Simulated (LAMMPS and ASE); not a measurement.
Interatomic potentials scored against PBE, large cores on Se, Te, I, Au, Hg on 6 thermal frames of Au4Sn melt or glass, 40 atoms, from CHGNet MD at 600 K and 0 GPa (started from the melt; by its diffusion the run was liquid).

Reference: DFT, PBE, plane waves, the unnamed code's default PAW set, large cores on Se, Te, I, Au, Hg, run with the unnamed code at one k-point, whose own sampling error enters the misses (most for metals); rms force 0.69 eV/Å, static pressure 1.0 GPa, which carries the basis error of a finite cutoff. Potentials ran in LAMMPS and ASE. The frames were drawn by CHGNet 0.3.0, which favours it. The MPtrj networks were trained on PBE and PBE+U, and their training set holds relaxations of crystals, many of these compositions among them. Potentials trained on another functional, or fitted to measurement, also carry the gap between that and the reference.

- CHGNet r2SCAN: CHGNet transfer-learned on r2SCAN data
- CHGNet 0.3.0: CHGNet 0.3.0, trained on MPtrj (PBE and PBE+U)
- SevenNet-0: SevenNet-0, trained on MPtrj
- SevenNet-l3i5: SevenNet-l3i5, trained on MPtrj

```
potential      force RMSE (eV/Å)  RMSE over rms force  force correlation  relative energy RMSE (meV/atom)  static pressure miss (GPa)
-------------  -----------------  -------------------  -----------------  -------------------------------  --------------------------
SevenNet-0                  0.14                 0.21               0.98                              5.4                        +0.5
SevenNet-l3i5               0.14                 0.21               0.98                              5.1                        +0.7
CHGNet 0.3.0                0.32                 0.47               0.93                              6.4                        -0.4
CHGNet r2SCAN               0.54                 0.78               0.71                              8.1                        -4.3
```
